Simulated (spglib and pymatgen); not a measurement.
A powder of Cs2LiLuCl6 is cubic.

Simulated powder pattern, Cu Kα, λ = 1.54184 Å (kinematic, ideal powder, no thermal factors, no anomalous dispersion; the 18 strongest lines at most, above 1 %, up to 2θ = 90°):

```csv
2θ (°),I/Imax (%)
14.55,47
23.87,100
28.07,28
29.35,27
34.02,66
37.18,13
41.99,47
44.67,12
48.87,45
51.27,12
55.10,22
58.04,9.0
60.88,15
66.36,25
68.35,7.0
71.61,7.0
76.71,13
81.70,20
```

Q: Index the lines and give the lattice centring and cell parameters.

A: With 1/d² = (h² + k² + l²)/a², the values of sin²θ stand in the ratios 3 : 8 : 11 : 12 : 16 : 19 : 24 : 27 : 32 : 35 : 40 : 44 : 48 : 56 : 59 : 64 : 72 : 80. Centring F, a = b = c = 10.5419 Å, α = β = γ = 90.00°. Lines: 14.55° (111), 23.87° (220), 28.07° (311), 29.35° (222), 34.02° (400), 37.18° (331), 41.99° (422), 44.67° (511)+(333), 48.87° (440), 51.27° (531), 55.10° (620), 58.04° (622), 60.88° (444), 66.36° (642), 68.35° (731)+(553), 71.61° (800), 76.71° (822)+(660), 81.70° (840). The structure behind the pattern has space group Fm-3m (No. 225); the lines alone need not fix it.

Structure: Materials Project mp-570379, relaxed with DFT. Worked out with spglib and pymatgen to 0.01 Å.
